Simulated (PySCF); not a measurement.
Gas-phase reaction: GeS + 4 F ⇌ GeF3 + SF

Computed with PySCF (xtb for GFN2) and rigid-rotor harmonic-oscillator thermochemistry at 1 bar. † marks an energy on the PBE0/def2-TZVP geometry and frequencies; other levels use their own. MP2 and CCSD(T) freeze the core. 6-31G* has spherical d functions here. Open shells (unrestricted): F (multiplicity 2, electronic degeneracy 6), GeF3 (multiplicity 2), SF (multiplicity 2, electronic degeneracy 4); the rest are closed-shell singlets. GFN2 has no spin-polarisation term. Spin-orbit splitting is ignored; it lowers the true energy and changes the entropy of F, SF. B3LYP is the form with VWN-RPA correlation. Ge: all electrons, no relativistic terms. GeF3: computed as isolated molecules; such fragments, hydroxides, amides, oligomers or adducts are transient or little studied in the gas. MP2 isn't extrapolated to the basis-set limit; its ΔH°(298 K) is -1128.1 kJ in def2-SVP and -1230.8 kJ in def2-TZVPP. CCSD(T) isn't extrapolated to the basis-set limit; its ΔH°(298 K) is -1025.5 kJ in def2-SVP and -1131.7 kJ in def2-TZVPP. The harmonic model lacks anharmonicity and excited electronic states, which grow with temperature; levels with a mode under 35 cm⁻¹ are left out.

```csv
level,"ΔE electronic, kJ","ΔH°(298 K), kJ","ΔS°(298 K), J/K","ΔG°(1200 K), kJ"
B3LYP/6-31G*,-1143,-1135,-349,-708
B3LYP/def2-TZVP†,-1161,-1153,-350,-725
BLYP/def2-TZVP†,-1205,-1197,-350,-769
CCSD(T)/def2-TZVPP†,-1140,-1132,-350,-704
GFN2-xTB,-1159,-1157,-321,-769
MP2/def2-SVP†,-1136,-1128,-350,-700
PBE0/def2-SVP†,-1123,-1115,-350,-687
PBE0/def2-TZVP,-1158,-1150,-350,-722
LDA/def2-TZVP†,-1502,-1494,-350,-1066
ωB97M-V/def2-TZVP†,-1186,-1177,-350,-749
ωB97X-V/def2-TZVP†,-1200,-1192,-350,-764
```
ΔH° is lowest at LDA/def2-TZVP† and highest at PBE0/def2-SVP†. No reference value is set beside these.
